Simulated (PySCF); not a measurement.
Gas-phase reaction: PH₃ + 4 O → HPO₂ + H₂O₂

Computed with PySCF and rigid-rotor harmonic-oscillator thermochemistry at 1 bar. † marks an energy on the PBE0/def2-TZVP geometry and frequencies; other levels use their own. 6-31G* has spherical d functions here. Open shells (unrestricted): O (multiplicity 3); the rest are closed-shell singlets. Spin-orbit splitting is ignored; it lowers the true energy and changes the entropy of O. B3LYP is the form with VWN-RPA correlation. HPO₂: computed as isolated molecules; such fragments, hydroxides, amides, oligomers or adducts are transient or little studied in the gas.

M06-2X/def2-TZVP† gives ΔH°(298 K) = -1580 kJ.

What do PBE/def2-SVP, BLYP/def2-TZVP†, B3LYP/6-31G* give?

PBE/def2-SVP: -1661 kJ; BLYP/def2-TZVP†: -1627 kJ; B3LYP/6-31G*: -1462 kJ. For scale, ΔH°(298 K) is -1580 kJ at this level, -1586 kJ at ωB97M-V/def2-TZVP†, and runs from -3036 to -558 kJ over the 20 levels computed.
